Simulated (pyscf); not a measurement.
**Four-centre exchange: H₃C–N(CH₃)–Si(OH)(OH)–OH + H₂ → H₃C–NH–CH₃ + HO–SiH(OH)–OH**

Gas phase, singlet surface, charge 0. Bonds broken: N2–Si4, H17–H18. Bonds formed: N2–H17, Si4–H18. PySCF, gas phase, ωB97X-D3(BJ)/def2-SVP geometries.

Transition state (Å):

```xyz
18

C     -0.8392    -0.0157    -0.9678
N      0.1841     0.7868    -0.2845
C     -0.1741     2.1965    -0.0776
Si     0.8918    -0.0288     1.2148
O      1.2150    -1.6162     0.9143
O      1.9905     0.9580     1.9452
O     -0.4708     0.0026     2.1598
H     -1.7343    -0.0984    -0.3336
H     -0.4357    -1.0231    -1.1415
H     -1.1030     0.4485    -1.9301
H      0.6878     2.7154     0.3645
H     -0.4357     2.6647    -1.0385
H     -1.0238     2.2678     0.6177
H      1.9739    -1.6549     0.3111
H      2.7743     1.0016     1.3751
H     -0.3965    -0.3804     3.0393
H      1.2238     0.6514    -0.7268
H      2.4135     0.1858    -0.4664
```

One imaginary mode, 748i cm⁻¹; descent along it reached the two sides named, in the forms told below.

| bond | change | reactant side (Å) | saddle | product side |
|---|---|---|---|---|
| N2–Si4 | breaks | 1.717 | 1.848 | 2.036 |
| H17–H18 | breaks | 0.764 | 1.304 | 2.115 |
| N2–H17 | forms | 2.515 | 1.138 | 1.020 |
| Si4–H18 | forms | 3.7 | 2.278 | 1.558 |

Electronic energies relative to the separated reactants (kJ/mol):

```csv
level,barrier,reaction energy,reverse barrier
ωB97X-D3(BJ)/def2-TZVP,155.1,+58.3,96.8
PBE/def2-TZVP,142.2,+39.0,103.1
r²SCAN/def2-TZVP,150.2,+53.1,97.1
B3LYP-D3(BJ)/def2-TZVP,156.0,+52.6,103.5
PBE0-D3(BJ)/def2-TZVP,143.6,+49.8,93.8
M06-2X/def2-TZVP,168.3,+64.6,103.7
ωB97M-D3(BJ)/def2-TZVP,150.2,+52.0,98.3
HF/def2-TZVP,214.0,+26.6,187.4
```

With ωB97M-D3(BJ)/def2-TZVP energies and thermal terms (ideal gas, 1 atm, RRHO with modes under 100 cm⁻¹ raised to 100, one conformer, R ln 2 for chiral ones without a mode under 150 cm⁻¹), in kJ/mol:

| T (K) | ΔH‡ | ΔG‡ | ΔH | ΔG |
|---|---|---|---|---|
| 298 | 155.7 | 194.5 | +65.8 | +47.6 |
| 600 | 150.9 | 236.1 | +58.9 | +32.1 |
| 900 | 149.6 | 279.1 | +54.2 | +19.8 |
| 1200 | 150.0 | 322.3 | +50.9 | +8.9 |

On the product side the descent ends in an adduct with a N–Si contact, 18.1 kJ/mol over the separated species and 78.7 kJ/mol under the saddle at ωB97X-D3(BJ)/def2-TZVP. What is counted as broken (N–Si) persists as a longer contact in the product adduct; parting that adduct is a step of its own. H₃C–NH–CH₃ lies 32.8 kJ/mol over its isomer H₃C–CH₂–NH₂ (electronic energy, ωB97M-D3(BJ)/def2-TZVP). This is the saddle that the search found; another between the same sides may lie lower.
